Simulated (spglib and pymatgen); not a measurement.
**Er$_{2}$Al$_{4}$NiGe$_{2}$: a form to analyse**

Here is the system:

```cif
data_Al4Er2Ge2Ni
_chemical_formula_sum 'Er2 Al4 Ni1 Ge2'
_space_group_name_H-M_alt 'P 1'
_space_group_IT_number 1
_cell_length_a 10.06560
_cell_length_b 10.06560
_cell_length_c 10.06560
_cell_angle_alpha 156.366
_cell_angle_beta 156.366
_cell_angle_gamma 33.669
loop_
_space_group_symop_operation_xyz
  'x, y, z'
loop_
_atom_site_label
_atom_site_type_symbol
_atom_site_fract_x
_atom_site_fract_y
_atom_site_fract_z
_atom_site_occupancy
Er1 Er 0.18664 0.18664 0.00000 1
Er2 Er 0.81336 0.81336 0.00000 1
Al1 Al 0.56787 0.06787 0.50000 1
Al2 Al 0.43213 0.93213 0.50000 1
Al3 Al 0.06787 0.56787 0.50000 1
Al4 Al 0.93213 0.43213 0.50000 1
Ni1 Ni 0.00000 0.00000 0.00000 1
Ge1 Ge 0.33676 0.33676 0.00000 1
Ge2 Ge 0.66324 0.66324 0.00000 1
```

Determine the space group and list the independent atoms.

Tetragonal, point group 4/mmm, Pearson symbol tI18; the primitive cell holds 9 atoms. Sites, in one of the equivalent choices of origin:

Space group I4/mmm (No. 139); a = b = 4.1225 Å, c = 19.2685 Å, α = β = γ = 90.00°

```tsv
atom	site	symmetry	x	y	z
Er	4e	4mm	0.0000	0.0000	0.1866
Al	8g	2mm.	0.0000	0.5000	0.0679
Ni	2a	4/mmm	0.0000	0.0000	0.0000
Ge	4e	4mm	0.0000	0.0000	0.3368
```

Coordinates from mp-1205834 of the Materials Project (computed, not measured). By spglib and pymatgen, symprec 0.01 Å.
